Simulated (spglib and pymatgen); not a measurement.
Space group P6₃/mmc (No. 194); a = b = 3.462 Å, c = 5.488 Å, α = β = 90.00°, γ = 120.00°

| atom | site | symmetry | x | y | z |
|---|---|---|---|---|---|
| Hg | 2c | -6m2 | 0.3333 | 0.6667 | 0.2500 |

In the conventional cell, repeated periodically, the Hg atom at (0.3333, 0.6667, 0.2500) of the first cell is replaced by Sc; no atom relaxes.

### Question
Give the symmetry of the changed crystal and its independent sites.

### Answer
Hexagonal, point group -6m2 (order 12, from 24), Pearson symbol hP2. Geometry alone; nothing is said of energy. Sites in one of the equivalent settings:

Space group P-6m2 (No. 187); a = 3.462 Å, b = 3.462 Å, c = 5.488 Å, α = 90.00°, β = 90.00°, γ = 120.00°

| atom | site | symmetry | x | y | z |
|---|---|---|---|---|---|
| Hg | 1f | -6m2 | 0.6667 | 0.3333 | 0.5000 |
| Sc | 1c | -6m2 | 0.3333 | 0.6667 | 0.0000 |

Structure: Materials Project mp-1184554, relaxed with DFT. (spglib and pymatgen; tolerance 0.01 Å.)
